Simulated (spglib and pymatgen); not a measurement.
```
CELL_PARAMETERS angstrom
      5.54674     0.00000     0.00000
      0.00000     8.97522     0.00000
     -5.42747     0.00000    10.87864
ATOMIC_POSITIONS crystal
  Cs 0.58357 0.47435 0.82768
  Cs 0.41643 0.52565 0.17232
  Cs 0.41643 0.97435 0.67232
  Cs 0.58357 0.02565 0.32768
  Cs 0.17347 0.14595 0.92616
  Cs 0.82653 0.85405 0.07384
  Cs 0.82653 0.64595 0.57384
  Cs 0.17347 0.35405 0.42616
  Se 0.85505 0.24491 0.61107
  Se 0.14495 0.75509 0.38893
  Se 0.14495 0.74491 0.88893
  Se 0.85505 0.25509 0.11107
```

### Question
Write the same structure as an XYZ file.

### Answer

```xyz
12
Lattice="5.5467 0.0000 0.0000 0.0000 8.9752 0.0000 -5.4275 0.0000 10.8786" Properties=species:S:1:pos:R:3 pbc="T T T"
Cs    -1.2553     4.2574     9.0040
Cs     1.3746     4.7178     1.8746
Cs    -1.3392     8.7450     7.3139
Cs     1.4584     0.2302     3.5647
Cs    -4.0645     1.3099    10.0754
Cs     4.1838     7.6653     0.8033
Cs     1.4700     5.7975     6.2426
Cs    -1.3508     3.1777     4.6360
Se     1.4262     2.1981     6.6476
Se    -1.3069     6.7771     4.2310
Se    -4.0206     6.6857     9.6703
Se     4.1399     2.2895     1.2083
```

The structure is the DFT-relaxed one (GGA, GGA+U or r2SCAN) of Materials Project entry mp-1011709. Worked out with spglib and pymatgen to 0.01 Å.
